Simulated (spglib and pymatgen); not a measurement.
## LaSi3Ir: one structure

This cell was written in a non-standard basis with a shifted origin.

```xyz
10
Lattice="-6.4317 2.1439 4.9375 0.0000 4.2878 -9.8750 2.1439 -2.1439 -4.9375" Properties=species:S:1:pos:R:3 pbc="T T T"
Ir    -2.4512     4.0286    -6.3634
Ir    -4.5951     1.8847    -1.4259
La    -2.4512     4.0286    -9.7645
La    -0.3073     1.8847    -4.8270
Si    -0.3074    -0.2592    -2.4926
Si    -4.5951     1.8847     0.9597
Si    -2.4513     1.8847    -2.4926
Si    -4.5952     4.0286    -7.4301
Si    -0.3073     1.8847    -8.9153
Si    -4.5952     4.0286    -2.4926
```

### Question
What is the symmetry of this crystal? Give space group, standard cell and sites.

### Answer
Tetragonal, point group 4mm, Pearson symbol tI10; the primitive cell holds 5 atoms. Sites, in one of the equivalent choices of origin:

Space group I4mm (No. 107); a = 4.2878 Å, b = 4.2878 Å, c = 9.8750 Å, α = 90.00°, β = 90.00°, γ = 90.00°

| atom | site | symmetry | x | y | z |
|---|---|---|---|---|---|
| La | 2a | 4mm | 0.0000 | 0.0000 | 0.0015 |
| Si | 4b | 2mm. | 0.0000 | 0.5000 | 0.2379 |
| Si | 2a | 4mm | 0.0000 | 0.0000 | 0.5875 |
| Ir | 2a | 4mm | 0.0000 | 0.0000 | 0.3459 |

Coordinates from mp-2914 of the Materials Project (computed, not measured). (spglib and pymatgen; tolerance 0.01 Å.)
